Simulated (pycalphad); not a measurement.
CALPHAD calculation (pycalphad, COST 507 light-alloy database (1999)), 1 atm. The data set is of 1999 and partly superseded. Amounts are mole fractions of atoms. Diffusion is slow at the low end, where real alloys seldom reach equilibrium.

Question: Give the equilibrium state of W-60.6Ti (at.%) at 750 K.

Answer: bcc, fraction 0.500, with 21.3 Ti at.%; hcp, fraction 0.500, with 99.98 Ti at.%.

Question: Give the equilibrium state of W-60.6Ti (at.%) at 2750 K.

Answer: liquid, fraction 0.726, with 76.4 Ti at.%; bcc, fraction 0.274, with 18.8 Ti at.%.
